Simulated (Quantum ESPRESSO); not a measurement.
# K in NaI: quadrupolar couplings

Host, cell and atoms relaxed with PBE and no dispersion term (field gradients by PBE PAW (JTH datasets; density from pw.x of a modified build of Quantum ESPRESSO, gradients reconstructed from it by a script), 30 Ha, k-mesh 4×4×4 through Γ):

```csv
site,site symmetry,Vzz (a.u.),η_Q,∣C_Q∣ (MHz)
"Na (atoms 1, 3, 5, 7)",m-3m,0,–,0 (²³Na)
"I (atoms 2, 4, 6, 8)",m-3m,0,–,0 (¹²⁷I)
```

Its cell: a = b = c = 6.499 Å, α = β = γ = 90.00°.

Changed cell (atom 1 is the new one; 30 Ha, k-mesh 4×4×4 through Γ):

```yaml
crystal:
  lattice:
    - [6.68901, 0.00000, 0.00000]
    - [0.00000, 6.68901, 0.00000]
    - [0.00000, 0.00000, 6.68901]
  atoms:
    - { symbol: K, position: [0.00000, 0.00000, 0.00000] }
    - { symbol: I, position: [0.50000, 0.00000, 0.00000] }
    - { symbol: Na, position: [0.00000, 0.50000, 0.50000] }
    - { symbol: I, position: [0.50000, 0.50000, 0.50000] }
    - { symbol: Na, position: [0.50000, 0.00000, 0.50000] }
    - { symbol: I, position: [0.00000, 0.00000, 0.50000] }
    - { symbol: Na, position: [0.50000, 0.50000, 0.00000] }
    - { symbol: I, position: [0.00000, 0.50000, 0.00000] }
```
The cell was made here from a computed Materials Project entry: one of 4 Na replaced by K, cell and atoms relaxed (PBE without dispersion, pw.x of Quantum ESPRESSO, symmetry kept). The parent is NaI in Fm-3m. The swapped cell is a model, not a known phase. Stability against distortions was not tested.

Quadrupole moments taken as inputs (sizes, barn, from the tables of PySCF and pymatgen): ²³Na 0.104, ¹²⁷I 0.696, ³⁹K 0.0585.

Convention: |Vzz| is the largest principal value, η_Q = (Vxx − Vyy)/Vzz, |C_Q| = |eQVzz/h|. Cores are frozen. I had no test against all-electron runs. Spin–orbit coupling is left out, a limit on I.

### Question
What do the sites of the changed cell show?

### Answer
| site | distance to atom 1 (Å) | Vzz (a.u.) | η_Q | ∣C_Q∣ (MHz) |
|---|---|---|---|---|
| K (atom 1) | – | 0 | – | 0 |
| I1 (atoms 2, 6, 8) | 3.34 | -0.948 | 0.00 | 155 |
| Na (atoms 3, 5, 7) | 4.73 | under 0.02 | – | under 0.49 |
| I2 (atom 4) | 5.79 | 0 | – | 0 |
The swap repeats in every cell, so this is an ordered compound and not a dilute impurity.
